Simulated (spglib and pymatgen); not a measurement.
## Dy(CoSi)$_{2}$: one structure

This cell was written in a non-standard basis with a shifted origin.

```
CELL_PARAMETERS angstrom
     -0.61435    -5.49403     0.57889
     -0.73626    -2.31762     4.99835
     -3.49192    -0.45659     6.93765
ATOMIC_POSITIONS crystal
  Co 0.01028 0.89616 0.71432
  Co 0.51028 0.39616 0.71432
  Dy 0.26028 0.64616 0.21432
  Si 0.63111 0.01699 0.21432
  Si 0.88945 0.27533 0.21432
```

**Question.** Determine the space group and list the independent atoms.

**Answer.** Tetragonal, point group 4/mmm, Pearson symbol tI10; the primitive cell holds 5 atoms. Sites, in one of the equivalent choices of origin:

Space group I4/mmm (No. 139); a = 3.849 Å, b = 3.849 Å, c = 9.693 Å, α = 90.00°, β = 90.00°, γ = 90.00°

| atom | site | symmetry | x | y | z |
|---|---|---|---|---|---|
| Dy | 2a | 4/mmm | 0.0000 | 0.0000 | 0.0000 |
| Co | 4d | -4m2 | 0.0000 | 0.5000 | 0.2500 |
| Si | 4e | 4mm | 0.0000 | 0.0000 | 0.3708 |

The structure is the DFT-relaxed one (GGA, GGA+U or r2SCAN) of Materials Project entry mp-5976. By spglib and pymatgen, symprec 0.01 Å.
